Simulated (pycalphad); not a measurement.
Computed with pycalphad from the COST 507 light-alloy database (1999), at 1 atm. The database dates from 1999; later assessments differ in places, in temperatures and in the compounds included. Phase fractions are per mole of atoms.

Question: Give the equilibrium state of Al-0.82Ta (at.%) at 1325 K.

Answer: 
```
T = 1325.00 K, P = 101325 Pa, N = 1 mol of atoms
G = -68976 J/mol, H = 40279 J/mol, S = 82.46 J/(mol K)  (SER reference)
chemical potentials (J/mol): Al -68170, Ta -166517
phase             fraction      x(Al)      x(Ta)
LIQUID              0.9840     0.9957     0.0043
AL3M_D022           0.0160     0.7500     0.2500
```

Question: Give the equilibrium state of Al-0.82Ta (at.%) at 725 K.

Answer: 
```
T = 725.00 K, P = 101325 Pa, N = 1 mol of atoms
G = -27171 J/mol, H = 10488 J/mol, S = 51.94 J/(mol K)  (SER reference)
chemical potentials (J/mol): Al -26160, Ta -149456
phase             fraction      x(Al)      x(Ta)
FCC_A1              0.9678     0.9998   0.000157
AL3M_D022           0.0322     0.7500     0.2500
```

Database names, with the compositions (at.%) that they take in these runs: AL3M_D022: Al 75 Ta 25. FCC_A1 is fcc.
